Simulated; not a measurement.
Input file for the program: R-CCSD(T)/def2-QZVPPD on FH2Sb (SMILES [F][SbH2]). Elements past Kr take the def2 small-core potentials; no spin–orbit coupling. Files ending in .json are basis or fitting sets from the Basis Set Exchange. The run froze 10 orbitals, filled d shells among them.

Input for the program:
```yaml
crystal:
  periodic: [false, false, false]
  atoms:
    - {symbol: F, position_ang: [1.00386528, -0.02922006, 0.91280718]}
    - {symbol: Sb, position_ang: [-0.70696686, -0.00928003, -0.04773142]}
    - {symbol: H, position_ang: [-1.14835051, -1.59500467, 0.44086700]}
    - {symbol: H, position_ang: [0.03980739, -0.65677668, -1.46812291]}
basis:
  gaussian:
    orbitals: def2-QZVPPD.json
magnetization: {spin_polarized: false}
correlation: {method: ccsd_t, electrons: outside_noble_gas}
scf: {lower_state_search: off}
```

The head of its log:

```
WARN dft: RAYON_NUM_THREADS=1 ignored (pool sized by the plan → 1); use --threads N
Functional definition: HF
these checks for a lower state are left out or cut short: stability, starts, cluster_reference, orbital_swaps, neighbouring_geometries, increment
integrals: 1.09 GiB planned
1300 factors; integrals over basis functions are off by at most 7.4e-4 eV
mean field: 0.63 GiB planned
mean field evaluation 1: about -9247.7789 eV, gradient 3.1e1 eV
mean field evaluation 2: about -9247.8051 eV, gradient 3.1e1 eV
mean field evaluation 4: about -9249.6276 eV, gradient 1.9e0 eV
mean field evaluation 8: about -9249.6539 eV, gradient 2.0e-1 eV
mean field -9249.65413346 eV, -339.9185197639 hartree, gradient 1.7e-6 eV, S^2 0.000000; 0 other end points of the search recorded, 0 dependent functions left out
10 core orbitals not correlated
reference -9249.65413346 eV, -339.9185197639 hartree; 7, 7 occupied and 203, 203 virtual orbitals, 1300 factors
```

### Question
Predict the final total energy.

### Answer
-340.3699 hartree (reference determinant -339.9185, T1 diagnostic 0.015).
